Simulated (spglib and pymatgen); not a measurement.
```cif
data_B4Cr2Mo4
_chemical_formula_sum 'Cr2 B4 Mo4'
_space_group_name_H-M_alt 'P 1'
_space_group_IT_number 1
_cell_length_a 5.80780
_cell_length_b 5.80780
_cell_length_c 3.11438
_cell_angle_alpha 90.000
_cell_angle_beta 90.000
_cell_angle_gamma 90.000
loop_
_space_group_symop_operation_xyz
  'x, y, z'
loop_
_atom_site_label
_atom_site_type_symbol
_atom_site_fract_x
_atom_site_fract_y
_atom_site_fract_z
_atom_site_occupancy
Cr1 Cr 0.50000 0.50000 0.00000 1
Cr2 Cr 0.00000 0.00000 0.00000 1
B1 B 0.61417 0.11417 0.00000 1
B2 B 0.38583 0.88583 0.00000 1
B3 B 0.88583 0.61417 0.00000 1
B4 B 0.11417 0.38583 0.00000 1
Mo1 Mo 0.17697 0.67697 0.50000 1
Mo2 Mo 0.82303 0.32303 0.50000 1
Mo3 Mo 0.32303 0.17697 0.50000 1
Mo4 Mo 0.67697 0.82303 0.50000 1
```

Question: What is the symmetry of this crystal? Give space group, standard cell and sites.

Answer: Tetragonal, point group 4/mmm, Pearson symbol tP10; the primitive cell holds 10 atoms. Sites, in one of the equivalent choices of origin:

Space group P4/mbm (No. 127); a = b = 5.8078 Å, c = 3.1144 Å, α = β = γ = 90.00°

```json
[
 {"atom": "Cr", "site": "2a", "symmetry": "4/m..", "x": "0.0000", "y": "0.0000", "z": "0.0000"},
 {"atom": "B", "site": "4g", "symmetry": "m.2m", "x": "0.1142", "y": "0.3858", "z": "0.0000"},
 {"atom": "Mo", "site": "4h", "symmetry": "m.2m", "x": "0.3230", "y": "0.1770", "z": "0.5000"}
]
```

Structure: Materials Project mp-1206931, relaxed with DFT. (spglib and pymatgen; tolerance 0.01 Å.)
